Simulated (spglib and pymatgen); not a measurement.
Space group Fm-3m (No. 225); a = b = c = 11.1889 Å, α = β = γ = 90.00°

| atom | site | symmetry | x | y | z |
|---|---|---|---|---|---|
| Cs | 8c | -43m | 0.2500 | 0.2500 | 0.2500 |
| Na | 4b | m-3m | 0.5000 | 0.5000 | 0.5000 |
| Mo | 4a | m-3m | 0.0000 | 0.0000 | 0.0000 |
| Br | 24e | 4m.m | 0.0000 | 0.0000 | 0.2344 |

Decompose the zone-centre vibrations into irreducible representations and say which are IR or Raman active.

Point group m-3m, 10 atoms in the primitive cell, 30 modes. Γ = A1g + Eg + T1g + 2T2g + 5T1u + T2u. Acoustic: T1u. IR active: 4T1u. Raman active: A1g + Eg + 2T2g. Silent: T1g + T2u. (Labels as in phonopy's character tables, standard setting.)

The structure is the DFT-relaxed one (GGA, GGA+U or r2SCAN) of Materials Project entry mp-1111822. By spglib and pymatgen, symprec 0.01 Å.
